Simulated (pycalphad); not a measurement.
Source of the numbers: pycalphad with the COST 507 light-alloy database (1999); pressure 1 atm. The data set is of 1999 and partly superseded. Kinetics are ignored, which matters at the lower temperatures.

**Question.** How does the equilibrium phase assembly of Ti-3.85Nb (at.%) change on cooling from 2850 K to 500 K?

**Answer.** 
```csv
T (K),phases above,phases below
1949.3,LIQUID,BCC_A2 + LIQUID
1947.8,BCC_A2 + LIQUID,BCC_A2
1090.1,BCC_A2,BCC_A2 + HCP_A3
```
Changes were sought between steps of 50 K, so a narrower field can be missed.

BCC_A2 is bcc; HCP_A3 is hcp.
